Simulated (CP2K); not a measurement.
## CP2K run on TiAu₄ (P1, 5 atoms in the cell): self-consistent single point

Method of the run: CP2K 2026.2 with PBEsol, GPW, DZVP-MOLOPT-SR-GTH basis, GTH-PBE potentials (GTH_POTENTIALS).

Input as run:

```
&GLOBAL
  PROJECT tiau4
  RUN_TYPE ENERGY_FORCE
  PRINT_LEVEL LOW
&END GLOBAL
&FORCE_EVAL
  METHOD Quickstep
  STRESS_TENSOR ANALYTICAL
  &DFT
    BASIS_SET_FILE_NAME BASIS_MOLOPT
    POTENTIAL_FILE_NAME GTH_POTENTIALS
    &QS
      METHOD GPW
      EPS_DEFAULT 1E-10
    &END QS
    &MGRID
      CUTOFF 600
      REL_CUTOFF 40
      NGRIDS 5
    &END MGRID
    &SCF
      SCF_GUESS ATOMIC
      EPS_SCF 1E-6
      MAX_SCF 100
      ADDED_MOS 10
      &DIAGONALIZATION
        ALGORITHM STANDARD
      &END DIAGONALIZATION
      &MIXING
        METHOD BROYDEN_MIXING
        ALPHA 0.2
        NBUFFER 8
        BETA 1.5
      &END MIXING
      &SMEAR ON
        METHOD GAUSSIAN
        SIGMA [eV] 0.272
      &END SMEAR
    &END SCF
    &KPOINTS
      SCHEME MONKHORST-PACK 5 5 4
      GAMMA_CENTERED T
    &END KPOINTS
    &XC
      &XC_FUNCTIONAL
        &PBE
          PARAMETRIZATION PBESOL
        &END PBE
      &END XC_FUNCTIONAL
    &END XC
    &PRINT
      &MO
        EIGENVALUES T
        OCCUPATION_NUMBERS T
        NDIGITS 8
        FILENAME mo
        &EACH
          QS_SCF 0
        &END EACH
        ADD_LAST NUMERIC
      &END MO
      &MULLIKEN OFF
      &END MULLIKEN
    &END PRINT
  &END DFT
  &SUBSYS
    &CELL
      A 5.03752600 0.00000000 0.00000000
      B -3.47817000 3.64403700 0.00000000
      C -0.77967800 -1.82201900 4.63130900
      PERIODIC XYZ
    &END CELL
    &COORD
      SCALED
      Ti       0.00165400     0.00837500     0.00351000
      Au       0.77043000     0.58873500     0.38596000
      Au       0.20975300     0.39311400     0.59471500
      Au       0.61093600     0.21606300     0.82646300
      Au       0.40722700     0.79371300     0.18935200
    &END COORD
    &KIND Ti
      BASIS_SET DZVP-MOLOPT-SR-GTH-q12
      POTENTIAL GTH-PBE-q12
    &END KIND
    &KIND Au
      BASIS_SET DZVP-MOLOPT-SR-GTH-q11
      POTENTIAL GTH-PBE-q11
    &END KIND
  &END SUBSYS
  &PRINT
    &FORCES ON
    &END FORCES
    &STRESS_TENSOR ON
    &END STRESS_TENSOR
  &END PRINT
&END FORCE_EVAL
```

The program printed (abridged):

```
 GLOBAL| Method name                                                        CP2K
 GLOBAL| Project name                                                      tiau4
 GLOBAL| Run type                                                   ENERGY_FORCE

 TOTAL NUMBERS AND MAXIMUM NUMBERS

  Total number of            - Atomic kinds:                                   2
                             - Atoms:                                          5
                             - Shell sets:                                     5
                             - Shells:                                        36
                             - Primitive Cartesian functions:                 26
                             - Cartesian basis functions:                    151
                             - Spherical basis functions:                    126

  Maximum angular momentum of- Orbital basis functions:                        3
                             - Local part of the GTH pseudopotential:          2
                             - Non-local part of the GTH pseudopotential:      4

 SCF PARAMETERS         Density guess:                                    ATOMIC
                        max_scf:                                             100
                        max_diis:                                              4
                        eps_scf:                                        1.00E-06
                        eps_diis:                                       1.00E-01
                        eps_eigval:                                     1.00E-05
                        level_shift [a.u.]:                             0.000000
                        added MOs                                        10    0
                        Mixing method:                            BROYDEN_MIXING
                                                charge density mixing in g-space
                        Smear method:                                   GAUSSIAN
                        Smearing width (sigma) [a.u.]:                  1.00E-02
                        Accuracy threshold:                             1.00E-10
                        No outer SCF

 Extrapolation method: initial_guess

 Number of electrons:                                                         56
 Number of occupied orbitals:                                                 28
 Number of molecular orbitals:                                                38

 Number of orbital functions:                                                126
 Number of independent orbital functions:                                    126

 SCF WAVEFUNCTION OPTIMIZATION

  Step     Update method      Time    Convergence         Total energy    Change
     1 NoMix/Diag. 0.20E+00      -     1.84317676      -191.1760067769 -1.91E+02
     2 Broy./Diag. 0.20E+00      -     0.16648678      -195.9232035069 -4.75E+00
     3 Broy./Diag. 0.20E+00      -     0.07738588      -195.2010523871  7.22E-01
     4 Broy./Diag. 0.20E+00      -     0.11995295      -192.8383252209  2.36E+00
     5 Broy./Diag. 0.20E+00      -     0.02330262      -191.1019569928  1.74E+00
     6 Broy./Diag. 0.20E+00      -     0.02079406      -190.9438853155  1.58E-01
     7 Broy./Diag. 0.20E+00      -     0.01694709      -190.8613221057  8.26E-02
   [... 6 lines left out ...]
    14 Broy./Diag. 0.20E+00      -     0.00000874      -190.9484328819 -1.58E-05
    15 Broy./Diag. 0.20E+00      -     0.00000660      -190.9484439004 -1.10E-05
    16 Broy./Diag. 0.20E+00      -     0.00000101      -190.9484581050 -1.42E-05
    17 Broy./Diag. 0.20E+00      -     0.00000158      -190.9484816455 -2.35E-05
    18 Broy./Diag. 0.20E+00      -     0.00000043      -190.9484855281 -3.88E-06

  *** SCF run converged in    18 steps ***

  Electronic density on regular grids:        -55.9999999976        0.0000000024
  Core density on regular grids:               55.9999999923       -0.0000000077
  Total charge density on r-space grids:       -0.0000000053
  Total charge density g-space grids:          -0.0000000053

  Overlap energy of the core charge distribution:               0.00000005253613
  Self energy of the core charge distribution:               -338.31243359571977
  Core Hamiltonian energy:                                    100.20950303953532
  Hartree energy:                                              75.19173078243767
  Exchange-correlation energy:                                -28.03410779777850
  Smearing free energy correction:                             -0.00317801238540
  Fermi energy:                                                 0.40943685758715

  Total energy:                                              -190.94848552810248
  Total energy (extrapolated to sigma->0):                   -190.94689652190979

 ENERGY| Total FORCE_EVAL ( QS ) energy [hartree]           -190.948474601265275

 FORCES| Atomic forces [hartree/bohr]
 FORCES|   Atom     x               y               z               |f|
 FORCES|      1  3.45893031E-03 -4.34974056E-03 -6.38328130E-03   8.46349349E-03
 FORCES|      2  1.67754218E-02  4.68812451E-03  1.43182631E-02   2.25478590E-02
 FORCES|      3 -1.05833651E-02 -2.15248968E-03  8.65572354E-03   1.38406061E-02
 FORCES|      4  2.45083883E-03  1.01293305E-03 -1.71814221E-02   1.73848759E-02
 FORCES|      5 -1.20989556E-02  8.01058547E-04  6.34235523E-04   1.21420211E-02
 FORCES| Sum     2.87024631E-06 -1.14131242E-07  4.35186964E-05
 FORCES| Total atomic force                                       4.36133956E-05

 STRESS| Analytical stress tensor [bar]
 STRESS|                        x                   y                   z
 STRESS|      x        3.67773717699E+04   3.99545318775E+03  -1.86786108118E+03
 STRESS|      y        3.99545318775E+03   3.01288947996E+04  -3.94586342361E+03
 STRESS|      z       -1.86786108118E+03  -3.94586342361E+03   3.22719286264E+04
 STRESS| 1/3 Trace                                             3.30593983986E+04
```

The run converged in 18 iterations.

The starting cell comes from a database of computed structures (which also holds hypothetical and non-ambient phases and stackings), without a prior relaxation at this level. Its atoms were displaced at random from the sites of space group no. 87. Spin polarisation is off. Values carry the incompleteness of an atom-centred basis. The potentials were made for another functional than the one used. With a pressure of about 3 GPa the cell is away from its equilibrium volume at this level. Forces in this geometry exceed 1 eV/Å.

Cost on one core of a shared machine: roughly 2 min.
